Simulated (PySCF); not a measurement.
C₃H₈O, SMILES OC(C)C. The structure is a stationary point at PBE-D3(BJ)/def2-SVP. Other conformers were not sampled.

Computed equilibrium geometry at PBE-D3(BJ)/def2-SVP (PySCF confirms it by a frequency run) as Cartesian coordinates in Å (one conformer of several):
```xyz
12

C     -1.0759     0.9297    -0.1854
C      0.0048    -0.1435    -0.3358
C      1.3932     0.3748     0.0195
O     -0.2465    -1.2545     0.5223
H     -0.8834     1.7990    -0.8471
H     -1.1158     1.2872     0.8641
H     -2.0774     0.5278    -0.4493
H      0.0211    -0.4771    -1.4061
H      1.4090     0.7312     1.0700
H      2.1417    -0.4358    -0.0778
H      1.6886     1.2117    -0.6433
H     -1.1446    -1.5742     0.3211
```
